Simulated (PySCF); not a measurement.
Ligand exchange on a metal centre used in film growth or etching (Sc N(CH3)2-Br). Isolated molecules, 0 K electronic values unless said otherwise. One relaxed conformer stands for each flexible species; it need not be the lowest.

The charge on the central atom (meta-Löwdin) from two functionals at the same geometries (PBE-D3(BJ)/def2-SVP), both in PySCF: PBE-D3(BJ)/def2-TZVP and TPSSh-D3(BJ)/def2-TZVP. 

| species | PBE-D3(BJ)/def2-TZVP (e) | TPSSh-D3(BJ)/def2-TZVP (e) |
|---|---|---|
| 0 of 3 N(CH3)2 replaced by Br ([Sc(N(CH3)2)3]) | 1.03 | 1.12 |
| 1 of 3 N(CH3)2 replaced by Br ([Sc(N(CH3)2)2(Br)]) | 1.05 | 1.14 |
| 2 of 3 N(CH3)2 replaced by Br ([Sc(N(CH3)2)(Br)2]) | 1.09 | 1.18 |
| 3 of 3 N(CH3)2 replaced by Br ([Sc(Br)3]) | 1.12 | 1.21 |

Over these rows, drawn at random from the members with no instability flagged (it was tested for open shells, ions and some series alone), PBE minus TPSSh-D3(BJ): mean -0.09 e, from -0.09 e to -0.09 e.
